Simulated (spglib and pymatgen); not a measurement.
**Tm₂Ni₁₂P₇: a form to analyse**

```cif
data_Ni12P7Tm2
_chemical_formula_sum 'Tm2 Ni12 P7'
_space_group_name_H-M_alt 'P-6'
_space_group_IT_number 174
_space_group_name_Hall 'P -6'
_cell_length_a 8.95021
_cell_length_b 8.95021
_cell_length_c 3.64486
_cell_angle_alpha 90.000
_cell_angle_beta 90.000
_cell_angle_gamma 120.000
loop_
_atom_site_label
_atom_site_type_symbol
_atom_site_symmetry_multiplicity
_atom_site_Wyckoff_symbol
_atom_site_fract_x
_atom_site_fract_y
_atom_site_fract_z
_atom_site_occupancy
Tm1 Tm 1 a 0.00000 0.00000 0.00000 1
Tm2 Tm 1 f 0.66667 0.33333 0.50000 1
Ni1 Ni 3 k 0.27120 0.03900 0.50000 1
Ni2 Ni 3 k 0.05820 0.54420 0.50000 1
Ni3 Ni 3 j 0.38370 0.28520 0.00000 1
Ni4 Ni 3 j 0.21150 0.45100 0.00000 1
P1 P 1 d 0.33333 0.66667 0.50000 1
P2 P 3 k 0.22000 0.25810 0.50000 1
P3 P 3 j 0.44480 0.07260 0.00000 1
```

Q: Which lines does a powder of this crystal give with neutron radiation (λ = 1.5401 Å)?

A: Simulated powder pattern, neutron, λ = 1.5401 Å (kinematic, ideal powder, no thermal factors, coherent scattering alone; the 30 strongest lines at most, above 1 %, up to 2θ = 90°):

| 2θ (°) | I/Imax (%) | hkl |
|---|---|---|
| 11.40 | 5.5 | (1 0 -1 0) |
| 19.82 | 5.8 | (1 1 -2 0) |
| 31.62 | 3.4 | (1 1 -2 1) |
| 39.42 | 100 | (1 2 -3 1)+(2 1 -3 1) |
| 41.98 | 7.4 | (3 1 -4 0)+(1 3 -4 0) |
| 42.86 | 14 | (3 0 -3 1) |
| 46.83 | 14 | (4 0 -4 0) |
| 47.63 | 6.0 | (2 2 -4 1) |
| 49.15 | 36 | (3 1 -4 1)+(1 3 -4 1) |
| 49.99 | 33 | (0002) |
| 51.32 | 21 | (2 3 -5 0)+(3 2 -5 0) |
| 53.49 | 11 | (4 0 -4 1) |
| 54.16 | 26 | (4 1 -5 0)+(1 4 -5 0) |
| 57.61 | 9.7 | (2 3 -5 1)+(3 2 -5 1) |
| 65.34 | 4.0 | (5 0 -5 1) |
| 67.28 | 7.0 | (3 1 -4 2)+(1 3 -4 2) |
| 69.02 | 11 | (4 2 -6 1)+(2 4 -6 1) |
| 70.91 | 15 | (4 0 -4 2) |
| 72.61 | 3.4 | (5 1 -6 1)+(1 5 -6 1) |
| 74.36 | 5.5 | (4 3 -7 0)+(3 4 -7 0) |
| 74.46 | 24 | (2 3 -5 2)+(3 2 -5 2) |
| 76.69 | 6.8 | (2 5 -7 0)+(5 2 -7 0) |
| 76.80 | 31 | (4 1 -5 2)+(1 4 -5 2) |
| 78.46 | 13 | (6 0 -6 1) |
| 79.61 | 7.1 | (4 3 -7 1)+(3 4 -7 1) |
| 81.90 | 9.6 | (5 2 -7 1)+(2 5 -7 1) |
| 86.45 | 16 | (1 6 -7 1)+(6 1 -7 1) |
| 86.65 | 31 | (1 2 -3 3)+(2 1 -3 3) |
| 88.12 | 8.5 | (3 5 -8 0)+(7 0 -7 0) |
| 88.92 | 5.0 | (3 0 -3 3) |

Structure: Materials Project mp-541971, relaxed with DFT. Worked out with spglib and pymatgen to 0.01 Å.
